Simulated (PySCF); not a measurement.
Ga(Vi)3, C6H9Ga, SMILES C=[CH][Ga]([CH]=C)[CH]=C, singlet (GFN2-xTB optimised geometry):

```
16

Ga    -0.844     0.037     0.000
C     -1.914     1.766     0.000
C     -1.397     2.921    -0.407
H     -2.963     1.755     0.304
H     -1.962     3.846    -0.441
H     -0.365     2.995    -0.730
C     -1.841    -1.735     0.006
C     -1.183    -2.874     0.200
H     -2.922    -1.782    -0.137
H     -1.663    -3.846     0.221
H     -0.109    -2.882     0.352
C      1.187     0.037     0.000
C      1.879     1.052     0.508
H      1.747    -0.809    -0.402
H      2.963     1.077     0.537
H      1.383     1.919     0.928
```

Computed with PySCF 2.14.0 with B3LYP/def2-TZVP.

Q: What are the frontier orbital energies and the dipole moment?

A: HOMO-2 -7.58 eV, HOMO-1 -7.41 eV, HOMO -7.29 eV, LUMO -1.83 eV, LUMO+1 -0.29 eV; dipole moment 0.17 D.

Meta-Löwdin charges at B3LYP/def2-TZVP: Ga1 0.53, C2 -0.30, C3 -0.21, H4 0.11, H5 0.11, H6 0.11, C7 -0.30, C8 -0.21, H9 0.11, H10 0.11, H11 0.11, C12 -0.30, C13 -0.21, H14 0.11, H15 0.11, H16 0.11.
